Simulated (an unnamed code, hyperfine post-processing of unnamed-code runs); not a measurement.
# A contact shift by hand: 25Mg in MgCrF6

A spin-polarised calculation (DFT, PBEsol+U, plane-wave PAW, default files (PAW set soft_2), collinear spin, scalar-relativistic; the unnamed code) with all Cr moments parallel (S = 1 each) puts a spin density ρ↑ − ρ↓ of 0.0243 e/Å³, counted along the moments, at one Mg nucleus (6 Cr through links of 148° (6)). Take g = 2, spin-only moments and Θ = 0 K (a pure Curie law); γ/2π of 25Mg is -2.6083 MHz/T.

**Task.** Find the contact field, the hyperfine constant and the contact shift at 340 K and 270 K, supposing that the crystal is a paramagnet with these local moments at both.

1. A spin density ρ_s carries a moment density μB ρ_s, and the contact field is B_c = (2μ₀/3) μB ρ_s. For 1 e/Å³ that is 7.769 T, so B_c = 0.1888 T.

2. With H = A S·I summed over the ions, A = γB_c/(2πS) = -2.6083 × 0.1888 / 1 = -0.492 MHz.

3. In a field B0 the paramagnet reaches only a fraction of saturation, M/M_sat = g μB (S + 1) B0 / [3 k_B (T − Θ)]. At 340 K this is 2.6342e-03 per tesla, or 1.24 % at 4.7 T.

4. The shift is that fraction of B_c over B0, so B0 drops out: δ = 0.1888 × 2.6342e-03 × 10⁶ = 497 ppm at 340 K.

5. At 270 K it scales by (340 − Θ)/(270 − Θ) = 1.259, to 626 ppm.

6. The sign says that the spin at the nucleus is parallel to the Cr moments, as where half-filled orbitals delocalise onto the site. Over this level and the 2 others of the session's ladder with the same moment and an open gap (any hybrids aside), the field runs from 0.165 to 0.230 T. The flip reverses only 4 of the 6 nearest couplings; if all are alike and farther ones are small, Θ would be near 16 K, and at 340 K every shift would be 1.05 times the value at Θ = 0. Orbital and pseudocontact parts are not included.

Wall times in the study that this comes from, which may hold more runs than are used here (unnamed code, MgCrF6, 16 atoms), all on 4 threads of Arm Neoverse V2, shared host:

| run | level | k-mesh | cutoff | runs | wall time |
| --- | --- | --- | --- | --- | --- |
| relaxation of atoms and fields at the nuclei | PBEsol+U, spin-polarised | 3×5×5 | 420 eV | 1 | 56 s |
| SCF and fields at the nuclei | PBEsol+U, spin-polarised | 3×6×5 | 420 eV | 2 | 19 to 41 s each |
| SCF and fields at the nuclei | r2SCAN, spin-polarised | 3×6×5 | 500 eV | 1 | 61 s |
| SCF and fields at the nuclei | LDA+U, spin-polarised | 3×6×5 | 420 eV | 1 | 36 s |
| SCF and fields at the nuclei (altered settings) | PBEsol+U, spin-polarised | 4×9×8 | 420 eV | 1 | 99 s |
| SCF and fields at the nuclei (altered settings) | PBEsol+U, spin-polarised | 3×6×5 | 420 eV | 1 | 37 s |

[Hosts, paths, dates, database ids (printed as entryN), source tags and the programs' standing remarks are cut or masked in the printed files.]
